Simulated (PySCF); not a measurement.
Gas-phase reaction: 2 ethylsilane ⇌ 2 SiH4 + C4H8 (cyclic)

Computed with PySCF (xtb for GFN2) and rigid-rotor harmonic-oscillator thermochemistry at 1 bar. † marks an energy on the PBE0/def2-TZVP geometry and frequencies; other levels use their own. 6-31G* has spherical d functions here. All species are closed-shell singlets. B3LYP is the form with VWN-RPA correlation. The harmonic model lacks anharmonicity and excited electronic states, which grow with temperature; levels with a mode under 35 cm⁻¹ are left out. Internal rotation in ethylsilane is treated as a harmonic vibration of one conformer, which makes the entropy rough.

ΔH° and ΔS° at 298 K: B3LYP/6-31G* 142 kJ, 77 J/K; GFN2-xTB 10 kJ, 81 J/K; HF/def2-TZVP† 141 kJ, 76 J/K.

Task: With the heat capacities included, give log10 K (1 bar) at 600, 1000, 1200, 1400, 2500 K from B3LYP/6-31G*, GFN2-xTB, HF/def2-TZVP†.

Result: 
```
T (K)  B3LYP/6-31G*  GFN2-xTB  HF/def2-TZVP†
-----  ------------  --------  -------------
600            -8.5       3.2           -8.4
1000           -3.8       3.4           -3.8
1200           -2.6       3.4           -2.6
1400           -1.8       3.4           -1.8
2500            0.2       3.2            0.1
```
